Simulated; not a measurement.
# Cu(111) / 1 layer Pd(111) / Cu(111): resistance against film thickness

Aim: what a thin film of another metal adds to the resistance, first Cu(111) / 1 layer Pd(111) / Cu(111).

Program: an electronic-structure code. Level of theory: plane-wave DFT, PBE, PAW files; ballistic transport by layer matching (Landauer), zero bias; PAW set soft_1, in the first sound run; inputs show where later runs differ. Results are calculated unless marked as measured.

### 1. The starting structure

The cell holds 9 atoms: 8 Cu and 1 Pd. Its edges and angles: a = 2.556 Å, b = 2.556 Å, c = 19.297 Å, α = 90.0°, β = 90.0°, γ = 120.0°. It derives from Cu and Pd. Regions: lead, 8 atoms (8 Cu); films, 1 atom (1 Pd). The structure is stacked along c, and the current runs across the ab planes.

### 2. With 1 layer

The film is laid into the lead at the lead's in-plane lattice, and the cell closes on the lead's own image. The mesh across the current, 32×32, is finer than the density's, because channels open and close sharply across the zone. Energies from -1 to 1 eV in steps of 0.036 eV cover the slope of the Fermi function at 300 K, so the program can form a conductance.

input.yaml reads:

```yaml
crystal:
  lattice:
    - [2.5561627297, 0.0, 0.0]
    - [-1.2780813649, 2.2137018601, 0.0]
    - [0.0, 0.0, 19.2970295921]
  atoms:
    - { symbol: Cu, position: [0.0, 0.0, 0.0540782227] }
    - { symbol: Cu, position: [0.3333333333, 0.6666666667, 0.1622346682] }
    - { symbol: Cu, position: [0.6666666667, 0.3333333333, 0.2703911137] }
    - { symbol: Cu, position: [0.0, 0.0, 0.3785475592] }
    - { symbol: Pd, position: [0.3333333333, 0.6666666667, 0.5] }
    - { symbol: Cu, position: [0.6666666667, 0.3333333333, 0.6214524408] }
    - { symbol: Cu, position: [0.0, 0.0, 0.7296088863] }
    - { symbol: Cu, position: [0.3333333333, 0.6666666667, 0.8377653318] }
    - { symbol: Cu, position: [0.6666666667, 0.3333333333, 0.9459217773] }
kpoints:
  mp_grid: { grid: [17, 17, 2] }
hamiltonian:
  xc: pbe
  pseudopotentials: { kind: paw, paw: { folder: soft_1 } }
scf:
  occupations: { method: fermi_dirac, width: 0.1 }
output:
  transmission: { leads: [[0, 1]], kmesh: [32, 32], e_range: [-1.0, 1.0], de: 0.036 }
  write_potential: true
  write_density: true
  volumetric_format: npy
  elf: true
```

The run is started by

```
$ dft run input.yaml --threads 4 --pin off --max-ram 15360MiB --backend cpu --events-out ev --progress --plain --runs-dir out
```

Numbers of over 12 decimals in the logs are rounded to 6 here.

Output:

```text
Engine: dft, aarch64-unknown-linux-gnu
Pseudopotentials: kind: paw
Pseudopotential: Cu, paw, valence charge 19, recommended cutoff 420 eV (normal), soft_1/Cu.paw
Pseudopotential: Pd, paw, valence charge 18, recommended cutoff 420 eV (normal), soft_1/Pd.paw
Functional definition: PBE
  parameter kappa = 0.804
  parameter beta = 0.066725
  exchange = pbe_x(kappa = kappa, mu = beta*pi^2/3)
  correlation = pbe_c(beta = beta)
Crystal: 9 atoms, lattice volume = 109.194 Å³
Basis set: ecut = 420 eV, 2195 PW (Γ)
Bands: 102, of which v1, the nominal top of the filled ones, is band 85 counted from 1 (84 counted from 0)
Symmetry: 12 space group operations
Space group: P-3m1 (ITA 164), of the structure as read, at distance tolerance 4.8e-5 Å
k-points: 66 of 578
Non-local potential: Cu, projectors of the file, l = 0: 3, l = 1: 2, l = 2: 3, l = 3: 1
Non-local potential: Pd, projectors of the file, l = 0: 2, l = 1: 2, l = 2: 2, l = 3: 1
PAW form: soft (Blöchl's): semilocal exchange-correlation on the pseudo side does not see the compensation charge
PAW one-centre angular grid: Cu, 590 points (default); XC on 64 Gauss nodes
PAW one-centre angular grid: Pd, 590 points (default); XC on 64 Gauss nodes
Initial density: superposition of atomic densities (chi_scale 0.1, normalization cell, long waves of neutral atoms (reshape's long-wave potential 4.93 eV rms, cloud 2.71 Å wide))
Initial wavefunctions: pseudopotential atomic-orbital guess
Functional: x = pbe(κ = 0.804, μ = 0.219515), c = pbe(β = 0.066725)
SCF iter   1: F=—  HF=-59993.764660 eV  |F-HF|=—  |Δ(HF+E_count)|=         —  Δρ=3.03e-1  dr2=6.92e2  ethr=3.10e-3  ⟨swp⟩=4.5  Hψ=20270  notcnv=0  defer=148
preconditioner: auto → Kerker (q_TF=auto, 2.937 Å⁻¹)  [metal: Δε(μ)=0.012 eV  Ē_g=9.915 eV  σ=0.100 eV  W_gap=0.03  n_scr=48 (ndim 8)  ℏωp=35.2 eV  f_vac=0.000  D(μ)=3.54/eV (n_scr^D=14)]
SCF iter   2: F=—  HF=-59978.510716 eV  |F-HF|=—  |Δ(HF+E_count)|=    1.53e1  Δρ=1.34e-1  dr2=1.91e2  ethr=3.10e-3  ⟨swp⟩=2.6  Hψ=13795  notcnv=0  defer=382
SCF iter   3: F=—  HF=-59975.383544 eV  |F-HF|=—  |Δ(HF+E_count)|=    3.13e0  Δρ=7.65e-2  dr2=4.21e0  ethr=3.10e-3  ⟨swp⟩=2.2  Hψ=11452  notcnv=0  defer=463
SCF iter   4: F=—  HF=-59974.470379 eV  |F-HF|=—  |Δ(HF+E_count)|=   9.13e-1  Δρ=2.05e-2  dr2=1.34e0  ethr=2.48e-3  ⟨swp⟩=2.0  Hψ=10742  notcnv=0  defer=505
SCF iter   5: F=—  HF=-59974.388279 eV  |F-HF|=—  |Δ(HF+E_count)|=   8.21e-2  Δρ=8.91e-3  dr2=9.41e-1  ethr=7.85e-4  ⟨swp⟩=2.0  Hψ=11970  notcnv=0  defer=505
SCF iter   6: F=—  HF=-59974.358007 eV  |F-HF|=—  |Δ(HF+E_count)|=   3.03e-2  Δρ=5.87e-3  dr2=7.40e-2  ethr=5.53e-4  ⟨swp⟩=2.0  Hψ=7290  notcnv=0  defer=502
SCF iter   7: F=—  HF=-59974.348902 eV  |F-HF|=—  |Δ(HF+E_count)|=   9.10e-3  Δρ=2.14e-3  dr2=2.71e-2  ethr=4.35e-5  ⟨swp⟩=2.0  Hψ=9227  notcnv=0  defer=500
SCF iter   8: F=—  HF=-59974.347787 eV  |F-HF|=—  |Δ(HF+E_count)|=   1.12e-3  Δρ=1.94e-3  dr2=1.40e-2  ethr=1.59e-5  ⟨swp⟩=2.1  Hψ=9210  notcnv=0  defer=500
SCF iter   9: F=—  HF=-59974.347299 eV  |F-HF|=—  |Δ(HF+E_count)|=   4.88e-4  Δρ=4.88e-4  dr2=3.26e-3  ethr=8.24e-6  ⟨swp⟩=1.0  Hψ=6246  notcnv=0  defer=500
SCF iter  10: F=—  HF=-59974.347166 eV  |F-HF|=—  |Δ(HF+E_count)|=   1.33e-4  Δρ=1.30e-4  dr2=7.32e-5  ethr=1.92e-6  ⟨swp⟩=1.0  Hψ=6223  notcnv=0  defer=500
SCF iter  11: F=—  HF=-59974.347178 eV  |F-HF|=—  |Δ(HF+E_count)|=   1.22e-5  Δρ=7.58e-5  dr2=2.75e-5  ethr=4.31e-8  ⟨swp⟩=2.6  Hψ=9618  notcnv=0  defer=500
SCF iter  12: F=—  HF=-59974.347179 eV  |F-HF|=—  |Δ(HF+E_count)|=   6.35e-7  Δρ=5.49e-5  dr2=3.07e-6  ethr=1.62e-8  ⟨swp⟩=1.3  Hψ=6541  notcnv=0  defer=500
SCF iter  13: F=—  HF=-59974.347178 eV  |F-HF|=—  |Δ(HF+E_count)|=   6.15e-7  Δρ=2.21e-5  dr2=2.70e-6  ethr=1.80e-9  ⟨swp⟩=2.0  Hψ=11433  notcnv=0  defer=500
SCF iter  14: F=—  HF=-59974.347178 eV  |F-HF|=—  |Δ(HF+E_count)|=   1.12e-7  Δρ=9.43e-6  dr2=6.24e-7  ethr=1.59e-9  ⟨swp⟩=1.0  Hψ=6223  notcnv=0  defer=500
SCF iter  15: F=-59974.347178 eV  HF=-59974.347178 eV  |F-HF|=6.84e-8  |Δ(HF+E_count)|=   1.40e-8  Δρ=4.86e-6  dr2=6.48e-8  ethr=5.88e-11  ⟨swp⟩=7.7  Hψ=23068  notcnv=0
SCF 1 converged in 15 iterations: F = -59974.347178 eV  dr2 = 6.48e-8
  greatest PAW one-centre occupation: 1.000 electrons in one spin orbital (limit 2), on the Cu atom at site 5 (counted from 0), in its partial waves of l = 0
transmission: 317 of 3162 steps passed
transmission: 635 of 3162 steps passed
[...]
transmission: 3162 of 3162 steps passed
SCF converged after 15 iterations
Free energy (F): -59974.347178 eV
Harris-Foulkes:  -59974.347178 eV  (|F-HF|=6.84e-8)
Internal energy: -59974.248187 eV  (E = F + TS)
E sigma→0 (E₀):  -59974.297682 eV
Entropy (-TS):   -0.098991 eV (-10.999 meV/atom)
Fermi energy:    16.855446 eV
--- Per-component energies (eV) ---
  E_band       = -3056.753221
  E_kinetic    = 2544.048574
  E_local      = -39087.464811  (includes V_loc(G=0)·N_el)
  E_nonlocal   = 7490.779749
  E_hartree    = 16621.469087
  E_xc         = -691.164039
  E_vxc        = -888.855331  (∫ρ·V_xc dr)
  E_paw        = -18331.138906  (= ΣΔE_a)
  E_vpaw       = -6358.231064  (= ΣTr[D̂ρ^β])
  E_aug_tail   = 0.008129  (compensation charges beyond the density's cutoff)
  E_ewald      = -28520.785971
  E_smearing   = -0.098991  (= −TS)
  E_closure    = -0.000000  (closes the sum)
  Σ components = -59974.347178   (vs F -59974.347178, Δ=0.00e0)
--- Band table (eV; the first three rows and the last of 66) ---
  k-point 0: bands = [... 81 lower, 15.0474, 15.1501, 15.1501, 15.2132, 15.2132, 15.2996, 15.3433, 16.1366, ... 13 higher]
  k-point 1: bands = [... 81 lower, 15.0395, 15.0395, 15.1674, 15.1674, 15.2032, 15.2032, 15.8076, 16.1366, ... 13 higher]
  k-point 2: bands = [... 81 lower, 14.9800, 15.0366, 15.1663, 15.1742, 15.2088, 15.5358, 15.9366, 16.1189, ... 13 higher]
  k-point 65: bands = [... 81 lower, 19.5719, 19.5720, 19.6945, 19.9379, 20.1540, 20.6200, 20.8300, 21.3101, ... 13 higher]
--- Transmission ---
  basis      : 55 plane waves across, 31 finite elements along
  points     : 102, standing for a mesh of 32 x 32
  filling    : by the input's occupations and mesh, since the crystals that have channels conduct as metals do. If one of these is a semiconductor, that mesh has misplaced its level
  energies   : 56 from -1.000000 to 0.980000 eV about the Fermi level, 0.036000 eV apart; the leads are filled to 0.000000 eV, and channels, transmission and decay are at 0.008000 eV
  crystal 0  : Cu1, at the sites [0, 1], period 2.0871 Å, over 16.70 Å; its Hamiltonian steps by up to 7.9 meV
    offset         : up to 0.0000 Å between an atom of the period and one for which it stands
    filled         : 19.9 meV over the level at which it is neutral
    channels       : 7.880859e-1 a spin
    conductance    : 1.0812e15 S/m² at 300 K; may be off by some 0.0 % by where its bands' edges are placed, 2.9 % from the k-mesh, 0.1 % from the distance to neutral
    slowest decay  : 0.0490 /Å at (0.0938, 0.0000)
  junction   : crystal 0 to crystal 0, 0.70 to 17.91 Å
    transmission   : 5.390024e-1 a spin
    conductance    : 7.3763e14 S/m² at 300 K (7.1697e14 on every other point, 7.3754e14 on every other energy)
    error estimate : 0.0 % from the energy spacing and 0.0 % from band edges of the leads and from resonances (wavevectors taken as independent; lower de), 3.7 % from the k-mesh, 1.6 % from the steps of its leads' Hamiltonians or their offsets (lay more layers), 0.3 % from the distance to neutral
    resistance     : 4.3078e-4 Ω µm² beyond half of each lead's own
```

The job ended after 89 s (4 threads of Arm Neoverse V1, shared host; peak memory 0.86 GiB; 5.3 min of CPU time).

Numbers from this step:

* free energy: -59974.3472 eV
* energy at zero smearing: -59974.2977 eV
* Fermi energy: 16.86 eV
* cell area: 5.659 Å²
* step of the lead's potential: 7.9 meV
* ballistic conductance of the lead: 1.08e15 S/m²
* estimated errors of the lead's conductance: 0, 2.9, 0.1 % (band edges, k-mesh, distance from neutral)
* lead conductance per cell: 0.7896 G₀
* conductance of the junction: 7.38e14 S/m²
* junction conductance per cell: 0.5387 G₀
* estimated errors of the junction's conductance: 0, 0, 3.7, 1.6, 0.3 % (energy step, band edges, k-mesh, leads' steps, distance from neutral)
* area resistance that the stack adds (contact term taken off, spin by spin): 0.4308 fΩ m²

Per spin. The transmission, zone mean by energy, zero at the Fermi level:

```tsv
energy (eV)	transmission, zone mean
-1.000	0.469
-0.964	0.475
-0.892	0.515
-0.856	0.543
-0.784	0.565
-0.748	0.576
-0.676	0.567
-0.640	0.562
-0.568	0.538
-0.532	0.546
-0.460	0.566
-0.424	0.574
-0.352	0.581
-0.316	0.579
-0.244	0.560
-0.208	0.547
-0.136	0.542
-0.100	0.543
-0.028	0.542
0.008	0.539
0.080	0.529
0.116	0.524
0.188	0.521
0.224	0.517
0.296	0.518
0.332	0.517
0.404	0.512
0.440	0.515
0.512	0.517
0.548	0.518
0.620	0.516
0.656	0.517
0.728	0.518
0.764	0.520
0.836	0.524
0.872	0.525
0.944	0.527
0.980	0.528
```

Per spin. The open channels, zone mean, lead by energy, zero at the Fermi level:

```tsv
energy (eV)	open channels, zone mean, lead
-1.000	0.647
-0.964	0.671
-0.892	0.671
-0.856	0.677
-0.784	0.688
-0.748	0.712
-0.676	0.724
-0.640	0.724
-0.568	0.735
-0.532	0.735
-0.460	0.741
-0.424	0.741
-0.352	0.765
-0.316	0.782
-0.244	0.794
-0.208	0.782
-0.136	0.782
-0.100	0.782
-0.028	0.788
0.008	0.788
0.080	0.800
0.116	0.812
0.188	0.835
0.224	0.835
0.296	0.823
0.332	0.823
0.404	0.823
0.440	0.817
0.512	0.817
0.548	0.829
0.620	0.829
0.656	0.817
0.728	0.858
0.764	0.847
0.836	0.847
0.872	0.847
0.944	0.847
0.980	0.841
```

Transmission over k1 and k2. At 0.0080 eV from the Fermi level.

Ten even steps from '_' (0.000) to '@' (0.999), each cell a mean:
```
##@@@@####**++++++++++++**####@@%%@@++________________________==
::%%@@**##**++==========++++**%%**@@++..________________________
--**%%**@@%%##++----------++##@@@@####**--______________________
::++**++##@@@@@@@@@@@@@@@@@@@@@@@@@@**++**==..__________________
::++++==--@@@@@@@@@@@@@@@@@@@@@@@@@@@@====++==::________________
::==++--..@@@@@@@@@@@@@@%%%%@@@@@@@@@@@@++::==++--..____________
::++++--__@@@@@@@@@@%%%%%%####%%%%@@@@@@@@%%::--++==::__________
--++**==..@@@@@@@@%%%%##**++++++**##%%@@@@@@@@==--++++==..______
::**##==--@@@@@@@@%%##**==..__....==**%%%%@@@@@@##==++****::____
++%%%%**##@@@@@@@@%%%%**==__________::++##%%@@@@@@@@##**##%%++##
%%@@@@++@@@@@@@@@@@@%%##++____________..**##%%@@@@@@@@@@%%**@@%%
######@@####%%@@@@@@@@%%##++..__________==**%%%%@@@@@@@@%%**@@%%
::::..==##**++**@@@@@@@@%%##++::________==**##%%@@@@@@@@==++####
--______::++**==::##@@@@@@%%%%##++======**##%%%%@@@@@@@@..==****
::________..==++==::==@@@@@@@@%%%%########%%%%%%@@@@@@@@__--++++
::____________::==++--::%%@@@@@@@@@@%%%%%%%%@@@@@@@@@@@@__--++==
::______________..--++==--**@@@@@@@@@@@@@@@@@@@@@@@@@@@@::==++++
::__________________::++**==##@@@@@@@@@@@@@@@@@@@@@@@@@@**==**++
--____________________..==##**%%@@@@%%##**++++++**##%%@@@@**##**
::________________________--##@@**##++==----------==++**##++@@##
++::________________________==@@@@@@####**++++++++++****##%%@@@@
%%##::..::::..........::::..==%%%%@@==--==------------====--++%%
```
Columns: k1 (b1) from -0.5 to 0.469; rows upwards: k2 (b2) from -0.5 to 0.469.

Open channels over k1 and k2. At 0.0080 eV from the Fermi level.

Values, 12 rows by 16 columns, each cell a mean:
```
1.00 1.00 1.00 1.00 1.00 1.00 1.00 1.00 1.00 1.00 0.31 0.00 0.00 0.00 0.19 0.69
1.00 1.00 1.00 1.00 1.00 1.00 1.00 1.00 1.00 1.00 0.75 0.06 0.00 0.00 0.00 0.06
1.00 1.00 1.00 1.00 1.00 1.00 1.00 1.00 1.00 1.00 1.00 0.88 0.19 0.00 0.00 0.00
1.00 1.00 1.00 1.00 1.00 1.00 1.00 1.00 1.00 1.00 1.00 1.00 1.00 0.44 0.00 0.00
1.00 1.00 1.00 1.00 1.00 1.00 0.75 0.50 0.69 1.00 1.00 1.00 1.00 1.00 0.88 0.69
1.00 1.00 1.00 1.00 1.00 1.00 0.50 0.00 0.00 0.44 1.00 1.00 1.00 1.00 1.00 1.00
1.00 1.00 1.00 1.00 1.00 1.00 1.00 0.44 0.00 0.00 1.00 1.00 1.00 1.00 1.00 1.00
0.75 0.31 0.69 1.00 1.00 1.00 1.00 1.00 0.88 0.88 1.00 1.00 1.00 1.00 1.00 1.00
0.50 0.00 0.00 0.44 1.00 1.00 1.00 1.00 1.00 1.00 1.00 1.00 1.00 1.00 1.00 1.00
0.50 0.00 0.00 0.00 0.19 0.88 1.00 1.00 1.00 1.00 1.00 1.00 1.00 1.00 1.00 1.00
0.75 0.00 0.00 0.00 0.00 0.06 0.94 1.00 1.00 1.00 1.00 1.00 1.00 1.00 1.00 1.00
1.00 0.75 0.38 0.38 0.38 0.38 0.88 1.00 1.00 1.00 1.00 1.00 1.00 1.00 1.00 1.00
```
Columns: k1 (b1) from -0.5 to 0.469; rows upwards: k2 (b2) from -0.5 to 0.469.

Valence density in the ca plane at fractional y = 0.667, with atoms of Cu and Pd within 0.2 Å of it. It is the smooth field of the valence electrons, not physical close to the nuclei.

Values in e/Å³, 5 rows by 16 columns, each cell a mean:
```
 1  0  0  0  1  1  1  1  0  0  0  1  0  1  1  0
 1  0  1  0  1  0  0  0  0  2  0  1  0  1  0  1
 0  0 14  5  0  0  0  0  2  9  1  0  0  0  0 11
 0  0 21  7  0  0  0  0  2 11  1  0  0  0  0 16
 0  0  2  1  0  0  0  0  1  3  0  0  0  0  0  2
```
Columns run along c (16.0 Å, from fractional 0.02 to 0.85 of the cell), rows up along a (2.6 Å). Atoms in or near the plane, at fractional coordinates: Cu at (0.16, 0.33), Pd at (0.50, 0.33), Cu at (0.84, 0.33).

ELF in the ca plane at fractional y = 0.667, with atoms of Cu and Pd within 0.2 Å of it. It is the smooth field of the valence electrons, not physical close to the nuclei.

Ten even steps from '0' (0.15) to '9' (0.57), each cell a mean:
```
00000211111000001000000111111000000100000211
00000211111000001000000112111000000100000211
00001100001100001000001145531000001100001100
10111001000211011100011365562110001110111001
22231019600222111112221452363122211112231019
22231019700232211112221452263122222112231019
10111001100210011100111365562110001110111001
00001100001100001000001145531100001100001100
```
Columns run along c (16.0 Å, from fractional 0.02 to 0.85 of the cell), rows up along a (2.6 Å). Atoms in or near the plane, at fractional coordinates: Cu at (0.16, 0.33), Pd at (0.50, 0.33), Cu at (0.84, 0.33).

Electrostatic potential energy in the ca plane at fractional y = 0.667, with atoms of Cu and Pd within 0.2 Å of it. With pseudopotentials it is smooth inside the atoms' cores, unlike the true potential.

Ten even steps from '0' (-48 eV) to '9' (19 eV), each cell a mean:
```
86689999999976789866799998999987679986689999
86689999999976789876799998899986679986689999
98799986789987899987899976689998789998799986
99999842269999999999999741258999999999999852
99999720038999999999999620038999999999999720
99999720038999999999999620037999999999999720
99999842269999999999999741258999999999999842
98789986689988899987899975589998889998789986
```
Columns run along c (16.0 Å, from fractional 0.02 to 0.85 of the cell; values clipped at the 3rd and 97th percentile), rows up along a (2.6 Å). Atoms in or near the plane, at fractional coordinates: Cu at (0.16, 0.33), Pd at (0.50, 0.33), Cu at (0.84, 0.33).

The lead's potential steps by 7.9 meV from period to period, small in itself. The program estimates the junction's conductance to 3.7 % from the k-mesh, 0.3 % from the leads' distance from neutral and 1.6 % from their steps.

By hand: 1/G − 1/G_lead = 1/0.7376 − 1/1.081 = 0.431 fΩ m² with G in 10¹⁵ S/m².

### 3. With 2 layers, k-mesh 17×17×1, film layers 2

The stack now holds 2 film layers; the k-mesh follows the cell, and the energies span -0.27 to 0.27 eV.

System of this step: Cu(111) / 2 layers Pd(111) / Cu(111). The cell holds 12 atoms: 10 Cu and 2 Pd. Its edges and angles: a = 2.556 Å, b = 2.556 Å, c = 26.071 Å, α = 90.0°, β = 90.0°, γ = 120.0°. It derives from Cu and Pd. Regions: lead, 10 atoms (10 Cu); films, 2 atoms (2 Pd). The structure is stacked along c, and the current runs across the ab planes.

input.yaml reads:

```yaml
crystal:
  lattice:
    - [2.5561627297, 0.0, 0.0]
    - [-1.2780813649, 2.2137018601, 0.0]
    - [0.0, 0.0, 26.0714704096]
  atoms:
    - { symbol: Cu, position: [0.0, 0.0, 0.0400264752] }
    - { symbol: Cu, position: [0.3333333333, 0.6666666667, 0.1200794257] }
    - { symbol: Cu, position: [0.6666666667, 0.3333333333, 0.2001323761] }
    - { symbol: Cu, position: [0.0, 0.0, 0.2801853266] }
    - { symbol: Pd, position: [0.3333333333, 0.6666666667, 0.3700794257] }
    - { symbol: Pd, position: [0.6666666667, 0.3333333333, 0.4698146734] }
    - { symbol: Cu, position: [0.0, 0.0, 0.5597087725] }
    - { symbol: Cu, position: [0.3333333333, 0.6666666667, 0.6397617229] }
    - { symbol: Cu, position: [0.6666666667, 0.3333333333, 0.7198146734] }
    - { symbol: Cu, position: [0.0, 0.0, 0.7998676239] }
    - { symbol: Cu, position: [0.3333333333, 0.6666666667, 0.8799205743] }
    - { symbol: Cu, position: [0.6666666667, 0.3333333333, 0.9599735248] }
kpoints:
  mp_grid: { grid: [17, 17, 1] }
hamiltonian:
  xc: pbe
  pseudopotentials: { kind: paw, paw: { folder: soft_1 } }
scf:
  occupations: { method: fermi_dirac, width: 0.1 }
output:
  transmission:
    leads: [[0, 1]]
    kmesh: [32, 32]
    e_range: [-0.27, 0.27]
    de: 0.036
  write_potential: true
  write_density: true
  volumetric_format: npy
```

Output:

```text
[...]
Crystal: 12 atoms, lattice volume = 147.528 Å³
Basis set: ecut = 420 eV, 2937 PW (Γ)
Bands: 136, of which v1, the nominal top of the filled ones, is band 113 counted from 1 (112 counted from 0)
Symmetry: 12 space group operations
[...]
k-points: 33 of 289
[...]
--- Transmission ---
  basis      : 55 plane waves across, 38 finite elements along
  points     : 102, standing for a mesh of 32 x 32
[...]
filled         : 24.0 meV over the level at which it is neutral
    channels       : 7.880859e-1 a spin
[...]
slowest decay  : 0.0552 /Å at (0.0938, 0.0000)
  junction   : crystal 0 to crystal 0, -1.39 to 22.60 Å
    transmission   : 4.448007e-1 a spin
[...]
resistance     : 7.1500e-4 Ω µm² beyond half of each lead's own
[key lines of the parts left out:]
SCF converged after 15 iterations
Free energy (F): -80197.395374 eV
Fermi energy:    17.058893 eV
```

The job ended after 50 s (4 threads; peak memory 0.97 GiB).

This step gave:

| Property | Result |
| --- | --- |
| free energy | -80197.3954 eV |
| energy at zero smearing | -80197.3207 eV |
| Fermi energy | 17.06 eV |
| step of the lead's potential | 4.1 meV |
| lead conductance per cell | 0.7898 G₀ |
| conductance of the junction | 6.10e14 S/m² |
| junction conductance per cell | 0.4454 G₀ |
| estimated errors of the junction's conductance | 0.1, 0, 4.3, 1.1, 1.4 % (energy step, band edges, k-mesh, leads' steps, distance from neutral) |
| area resistance that the stack adds (contact term taken off, spin by spin) | 0.7150 fΩ m² |

Per spin. The transmission, zone mean by energy, zero at the Fermi level:

```tsv
energy (eV)	transmission, zone mean
-0.270	0.507
-0.234	0.490
-0.198	0.478
-0.162	0.477
-0.126	0.475
-0.090	0.468
-0.054	0.463
-0.018	0.447
0.018	0.445
0.054	0.432
0.090	0.415
0.126	0.404
0.162	0.399
0.198	0.395
0.234	0.393
0.270	0.389
```

The conductance of the junction is 6.1e14 S/m², 17 % under the 7.4e14 S/m² of the last finished run.

(Part 1 of 3 ends here.)

[Logs are printed without paths, hosts, clocks, repeated set-up lines and the standing remarks that a program may print on its own settings, such as how far it seeks lower states.]

[Hosts, paths, dates, database ids (printed as entryN), source tags and the programs' standing remarks are cut or masked in the printed files.]
